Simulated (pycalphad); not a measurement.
An equivalent pycalphad script:

```python
from pycalphad import Database, equilibrium, calculate, variables as v
import numpy as np
db = Database('COST507.tdb')
comps = ['CR', 'MG', 'VA']
phases = ['BCC_A2', 'HCP_A3', 'LIQUID']
eq = equilibrium(db, comps, phases, {v.X('MG'): 0.8, v.T: np.arange(1650, 349, -50), v.P: 101325, v.N: 1}, output=['HM', 'SM'])
```

Source of the numbers: pycalphad with the COST 507 light-alloy database (1999); pressure 1 atm. No gas phase is included, though pure Mg would boil below 1377 °C. These are 1990s assessments: newer ones move some temperatures and phases. Phase fractions are per mole of atoms. Kinetics are ignored, which matters at the lower temperatures.

Results at three of the temperatures:

```
T = 1300.00 K, P = 101325 Pa, N = 1 mol of atoms
G = -68032 J/mol, H = 37273 J/mol, S = 81.00 J/(mol K)  (SER reference)
chemical potentials (J/mol): Cr -54884, Mg -71319
phase             fraction      x(Cr)      x(Mg)
LIQUID              0.8002   0.000211     0.9998
BCC_A2              0.1998     1.0000   4.63e-05
```

```
T = 1200.00 K, P = 101325 Pa, N = 1 mol of atoms
G = -60069 J/mol, H = 33801 J/mol, S = 78.22 J/(mol K)  (SER reference)
chemical potentials (J/mol): Cr -48526, Mg -62954
phase             fraction      x(Cr)      x(Mg)
LIQUID              0.8001   9.29e-05     0.9999
BCC_A2              0.1999     1.0000   4.83e-05
```

```
T = 650.00 K, P = 101325 Pa, N = 1 mol of atoms
G = -24053 J/mol, H = 9379 J/mol, S = 51.43 J/(mol K)  (SER reference)
chemical potentials (J/mol): Cr -19170, Mg -25274
phase             fraction      x(Cr)      x(Mg)
HCP_A3              0.8000   2.92e-05     1.0000
BCC_A2              0.2000     1.0000   4.81e-05
```

Changes of the phase set, refined by bisection:

```csv
T (°C),phases above,phases below
649.8,bcc + liquid,bcc + hcp
```

BCC_A2 is bcc; HCP_A3 is hcp.
